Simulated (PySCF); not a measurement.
Gas-phase reaction: 3 Br2 + 2 BCl3 = 2 BBr3 + 6 Cl

Computed with PySCF and rigid-rotor harmonic-oscillator thermochemistry at 1 bar. † marks an energy on the PBE0/def2-TZVP geometry and frequencies; other levels use their own. CCSD(T) freezes the core. 6-31G* has spherical d functions here. Open shells (unrestricted): Cl (multiplicity 2, electronic degeneracy 6); the rest are closed-shell singlets. Spin-orbit splitting is ignored; it lowers the true energy and changes the entropy of Cl. B3LYP is the form with VWN-RPA correlation. Br: all electrons, no relativistic terms. CCSD(T) isn't extrapolated to the basis-set limit; its ΔH°(298 K) is 881.0 kJ in def2-SVP and 952.0 kJ in def2-TZVPP. The harmonic model lacks anharmonicity and excited electronic states, which grow with temperature; levels with a mode under 35 cm⁻¹ are left out.

ΔH° and ΔS° at 298 K: B3LYP/6-31G* 970 kJ, 342 J/K; CCSD(T)/def2-SVP† 881 kJ, 344 J/K; HF/6-31G* 510 kJ, 345 J/K; M06-2X/def2-TZVP† 1054 kJ, 344 J/K; PBE/def2-TZVP† 1115 kJ, 344 J/K.

Problem. With the heat capacities included, give log10 K (1 bar) at 500, 800, 1400, 2000, 2500 K from B3LYP/6-31G*, CCSD(T)/def2-SVP†, HF/6-31G*, M06-2X/def2-TZVP†, PBE/def2-TZVP†.

Solution. 
```tsv
T (K)	B3LYP/6-31G*	CCSD(T)/def2-SVP†	HF/6-31G*	M06-2X/def2-TZVP†	PBE/def2-TZVP†
500	-83.3	-73.9	-35.1	-92.1	-98.4
800	-45.1	-39.2	-14.9	-50.5	-54.4
1400	-17.5	-14.1	-0.2	-20.6	-22.8
2000	-6.4	-4.0	5.8	-8.5	-10.1
2500	-1.2	0.8	8.6	-2.9	-4.1
```
